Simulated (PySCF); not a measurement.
Gas-phase reaction: 2 NbCl5 + 5 F2 ⇌ 2 NbF5 + 5 Cl2

Energies from PySCF (xtb for GFN2), thermal terms from the rigid-rotor harmonic-oscillator model, ideal gas at 1 bar. † marks an energy on the PBE0/def2-TZVP geometry and frequencies; other levels use their own. All species are closed-shell singlets. B3LYP is the form with VWN-RPA correlation. Nb: scalar-relativistic def2 core potential, no spin-orbit coupling. The harmonic model lacks anharmonicity and excited electronic states, which grow with temperature; levels with a mode under 35 cm⁻¹ are left out. Soft modes under 120 cm⁻¹ make the harmonic entropy rough for NbCl5, NbF5.

ΔH° and ΔS° at 298 K: B3LYP/def2-TZVP† -2068 kJ, -9 J/K; GFN2-xTB -1517 kJ, -26 J/K; M06-2X/def2-TZVP† -2063 kJ, -9 J/K; PBE/def2-SVP -1927 kJ, -7 J/K; PBE0/def2-TZVP -2018 kJ, -9 J/K.

Task: With the heat capacities included, give log10 K (1 bar) at 500, 1000, 1200, 1400, 1800 K from B3LYP/def2-TZVP†, GFN2-xTB, M06-2X/def2-TZVP†, PBE/def2-SVP, PBE0/def2-TZVP.

Result: 
```
T (K)  B3LYP/def2-TZVP†  GFN2-xTB  M06-2X/def2-TZVP†  PBE/def2-SVP  PBE0/def2-TZVP
-----  ----------------  --------  -----------------  ------------  --------------
500               215.5     157.1              215.0         200.8           210.3
1000              107.4      77.7              107.1         100.1           104.8
1200               89.4      64.5               89.1          83.3            87.2
1400               76.5      55.0               76.3          71.3            74.6
1800               59.3      42.4               59.2          55.3            57.9
```
